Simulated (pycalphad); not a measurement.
CALPHAD calculation (pycalphad, COST 507 light-alloy database (1999)), 1 atm. The data set is of 1999 and partly superseded. Amounts are mole fractions of atoms. Diffusion is slow at the low end, where real alloys seldom reach equilibrium.

Task: Give the equilibrium state of Mg-3.01Al (at.%) at 350 K.

Result: hcp, fraction 0.943, with 0.69 Al at.%; ALMG_GAMMA, fraction 0.057, with 41.4 Al at.%.

Task: Give the equilibrium state of Mg-3.01Al (at.%) at 900 K.

Result: liquid, fraction 0.637, with 4.0 Al at.%; hcp, fraction 0.363, with 1.2 Al at.%.

Database names, with the compositions (at.%) that they take in these runs: ALMG_GAMMA: Mg 59 Al 41.
